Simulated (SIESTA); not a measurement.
# A self-consistent single point of Rb3IrF6 (P1, 10 atoms in the cell) with SIESTA

Level of theory: LDA PW92, numerical atomic orbitals DZP, PseudoDojo LDA standard norm-conserving potentials (rewritten from UPF to PSML) run with SIESTA 5.4.2.

Input as run:

```
# files in the folder: Rb.psml Ir.psml F.psml (PseudoDojo LDA standard)
SystemName  Rb3IrF6
SystemLabel siesta

NumberOfAtoms                10
NumberOfSpecies              3
%block ChemicalSpeciesLabel
  1 37 Rb
  2 77 Ir
  3 9 F
%endblock ChemicalSpeciesLabel
LatticeConstant              1.0 Ang
%block LatticeVectors
     0.000000000    4.666635000    4.666635000
     4.666635000    0.000000000    4.666635000
     4.666635000    4.666635000    0.000000000
%endblock LatticeVectors
AtomicCoordinatesFormat      Ang
%block AtomicCoordinatesAndAtomicSpecies
     2.317861605    2.291728449    2.360878646  1
     7.002962480    7.003074479    7.016481721  1
     4.645159146    4.679734244    4.655019745  1
     0.007279951    0.014079238   -0.013005912  2
     4.662495695    4.728817911    2.062923335  3
     4.682072229    4.654996412    7.302649113  3
     2.059129361    4.686668864    4.668865652  3
     7.293759173    4.651062439    4.663051024  3
     4.688871516    2.026775580    4.627551932  3
     4.640119180    7.262782050    4.655309077  3
%endblock AtomicCoordinatesAndAtomicSpecies

XC.functional                LDA
XC.authors                   PW92
PAO.BasisSize                DZP
PAO.EnergyShift              0.01 Ry
MeshCutoff                   400 Ry
%block kgrid.MonkhorstPack
    3   0   0  0.0
    0   3   0  0.0
    0   0   3  0.0
%endblock kgrid.MonkhorstPack
OccupationFunction           MP
OccupationMPOrder            0
ElectronicTemperature        20.0 meV

MaxSCFIterations             150
SCF.Mixer.Method             Pulay
SCF.Mixer.Weight             0.1
SCF.Mixer.History            8
SCF.DM.Tolerance             1.0E-04
Diag.ParallelOverK           true
WriteForces                  true
Charge.Mulliken              end
```

Output, abridged:

```
reinit: Reading from file input.fdf

reinit: System Name: Rb3IrF6
reinit: System Label: siesta

coor:   Atomic-coordinates input format  =     Cartesian coordinates
coor:                                          (in Angstroms)

siesta: Atomic coordinates (Bohr) and species
siesta:      4.38012   4.33074   4.46141  1        1
siesta:     13.23368  13.23389  13.25923  1        2
siesta:      8.77808   8.84342   8.79671  1        3
siesta:      0.01376   0.02661  -0.02458  2        4
siesta:      8.81084   8.93617   3.89836  3        5
siesta:      8.84783   8.79667  13.80001  3        6
siesta:      3.89119   8.85652   8.82288  3        7
siesta:     13.78321   8.78923   8.81189  3        8
siesta:      8.86068   3.83005   8.74481  3        9
siesta:      8.76855  13.72467   8.79726  3       10

siesta: System type = bulk

initatomlists: Number of atoms, orbitals, and projectors:     10   124   164

siesta: ******************** Simulation parameters ****************************
redata: Spin configuration                          = none
redata: Time-Reversal Symmetry                      = T
redata: Number of Atomic Species                    =        3
redata: Mesh Cutoff                                 =   400.0000 Ry
redata: Net charge of the system                    =     0.0000 |e|
redata: Min. number of SCF Iter                     =        0
redata: Max. number of SCF Iter                     =      150
redata: SCF convergence failure will abort job
redata: SCF mix quantity                            = Hamiltonian
redata: Mix DM or H after convergence               =   F
redata: Recompute H after scf cycle                 =   F
redata: Mix DM in first SCF step                    =   T
redata: No kicks to SCF
redata: DM Mixing Weight for Kicks                  =     0.5000
redata: Require Harris convergence for SCF          =   F
redata: Harris energy tolerance for SCF             =     0.000100 eV
   [... lines left out ...]
diag: Used triangular part                          = Lower
diag: Absolute tolerance                            =  0.100E-15
diag: Orthogonalization factor                      =  0.100E-05
diag: Memory factor                                 =  1.0000

superc: Internal auxiliary supercell:     5 x     5 x     5  =     125
superc: Number of atoms, orbitals, and projectors:   1250  15500  20500

                        Single-point calculation

superc: Internal auxiliary supercell:     5 x     5 x     5  =     125
superc: Number of atoms, orbitals, and projectors:   1250  15500  20500

outcell: Unit cell vectors (Ang):
        0.000000    4.666635    4.666635
        4.666635    0.000000    4.666635
        4.666635    4.666635    0.000000

outcell: Cell vector modules (Ang)   :    6.599619    6.599619    6.599619
outcell: Cell angles (23,13,12) (deg):     60.0000     60.0000     60.0000
outcell: Cell volume (Ang**3)        :    203.2551
new_DM -- step:     1
Initializing Density Matrix...

Attempting to read DM from file... Failed...
DM filled with atomic data:

InitMesh: MESH = 72 x 72 x 72 = 373248
InitMesh: Mesh cutoff (required, used) =   400.000   493.424 Ry

stepf: Methfessel-Paxton step function
       Using Hermite-Gauss polynomials of order  0
        iscf     Eharris(eV)        E_KS(eV)     FreeEng(eV)     dDmax    Ef(eV) dHmax(eV)
   scf:    1    -9277.257458    -9321.867422    -9321.884541  1.550140 -1.370086 34.112854
   scf:    2    -9364.372584    -9347.751500    -9347.752419  0.406838 -3.224415 13.827885
   scf:    3    -9355.275613    -9352.039635    -9352.039635  0.304357 -3.848271  6.774771
   scf:    4    -9353.327669    -9353.318213    -9353.318213  0.301189 -3.826633  1.253770
   scf:    5    -9352.003166    -9353.001420    -9353.001420  0.107676 -3.436574  3.544464
   scf:    6    -9353.632397    -9353.490672    -9353.490672  0.125137 -4.183438  0.154110
   [... 2 lines left out ...]
   scf:    9    -9353.492505    -9353.492173    -9353.492173  0.006362 -4.107246  0.010418
   scf:   10    -9353.492182    -9353.492180    -9353.492180  0.000466 -4.108073  0.009108
   scf:   11    -9353.492166    -9353.492178    -9353.492178  0.000569 -4.110223  0.014354
   scf:   12    -9353.492186    -9353.492184    -9353.492184  0.000305 -4.108534  0.001477
   scf:   13    -9353.492184    -9353.492184    -9353.492184  0.000049 -4.108280  0.000298
SCF Convergence by DM+H criterion
max |DM_out - DM_in|         :     0.0000486527
max |H_out - H_in|      (eV) :     0.0002978274
SCF cycle converged after 13 iterations

Using DM_out to compute the final energy and forces

siesta: E_KS(eV) =            -9353.4922

siesta: E_KS - E_eggbox =     -9353.4922

siesta: Atomic forces (eV/Ang):
     1    0.002173    0.057156   -0.041924
     2   -0.004074   -0.026297    0.008730
     3    0.128020   -0.135275    0.106600
     4   -0.046622   -0.802749    0.673554
     5    0.021846   -0.042177   -1.105092
     6   -0.011307    0.000926    0.394601
     7   -0.896877    0.005709   -0.029321
     8    0.742841    0.084134   -0.059431
     9   -0.008441   -0.329973    0.008178
    10    0.067875    1.200151    0.032655
   Tot   -0.004567    0.011604   -0.011449
   Max    1.200151
   Res    0.426388    sqrt( Sum f_i^2 / 3N )
   Max    1.200151    constrained

Stress tensor Voigt[x,y,z,yz,xz,xy] (kbar):       57.14       55.70       55.63        0.74        0.66        0.53
(Free)E + p*V (eV/cell)    -9360.6165
Target enthalpy (eV/cell)    -9353.4922

siesta: Program's energy decomposition (eV):
siesta: Ebs     =     -1692.571541
siesta: Eions   =     13010.982931
siesta: Ena     =      1878.164250
siesta: Ekin    =      4123.565263
siesta: Enl     =      -384.471946
siesta: Eso     =         0.000000
siesta: Edftu   =         0.000000
siesta: DEna    =        69.901766
siesta: DUscf   =         5.577785
siesta: DUext   =         0.000000
siesta: Ex      =     -1843.182676
siesta: Ec      =      -192.063695
siesta: Exc     =     -2035.246371
siesta: Eharris =     -9353.492184
siesta: Etot    =     -9353.492184
siesta: FreeEng =     -9353.492184

siesta: Atomic forces (eV/Ang):
siesta:      1    0.002173    0.057156   -0.041924
siesta:      2   -0.004074   -0.026297    0.008730
siesta:      3    0.128020   -0.135275    0.106600
siesta:      4   -0.046622   -0.802749    0.673554
siesta:      5    0.021846   -0.042177   -1.105092
siesta:      6   -0.011307    0.000926    0.394601
siesta:      7   -0.896877    0.005709   -0.029321
siesta:      8    0.742841    0.084134   -0.059431
   [... lines left out ...]
siesta: Cell volume =        203.255122 Ang**3
siesta:         -56.15824409        -90.01533384  kBar
   [... lines left out ...]
              0.181
   3  8.166   1.900   0.043   0.091   1.978   1.978   1.978   0.066   0.067
              0.066

Species: Ir
Atom  Qatom  Qorb
               5s      6s      6s      5py     5pz     5px     6py     6pz
               6px     5dxy    5dyz    5dz2    5dxz    5dx2-y2 5dxy    5dyz
               5dz2    5dxz    5dx2-y2
   4 16.125   1.982   0.651  -0.226   1.993   1.993   1.993   0.183   0.182
              0.183   1.994   1.992   0.533   1.994   0.533  -0.004  -0.004

              0.079  -0.004   0.078

Species: F
Atom  Qatom  Qorb
               2s      2s      2py     2pz     2px     2py     2pz     2px
               3Pdxy   3Pdyz   3Pdz2   3Pdxz   3Pdx2-y2
   5  7.360   1.856   0.018   2.069   1.810   2.070  -0.176  -0.126  -0.176
              0.001   0.004   0.006   0.004   0.000
   6  7.357   1.849   0.022   2.068   1.800   2.067  -0.172  -0.124  -0.172
   [... 9 lines left out ...]

mulliken: Qtot =       86.000

Mulliken Atomic Populations:
Atom #   charge [q] valence [e]  Species
     1     0.221503    8.778497  Rb
     2     0.220678    8.779322  Rb
     3     0.834042    8.165958  Rb
     4     0.874952   16.125048  Ir
     5    -0.360496    7.360496  F
     6    -0.356983    7.356983  F
     7    -0.361356    7.361356  F
     8    -0.354948    7.354948  F
     9    -0.356732    7.356732  F
    10    -0.360659    7.360659  F
 Total    -0.000000
```

The run converged in 13 iterations.

The starting cell comes from a database of computed structures (which also holds hypothetical and non-ambient phases and stackings), without a prior relaxation at this level. Its atoms were displaced at random from the sites of space group no. 225. Values carry the incompleteness of an atom-centred basis. With a pressure of about -6 GPa the cell is away from its equilibrium volume at this level. Forces in this geometry exceed 1 eV/Å.

Cost on one core of a shared machine: roughly 70 s.
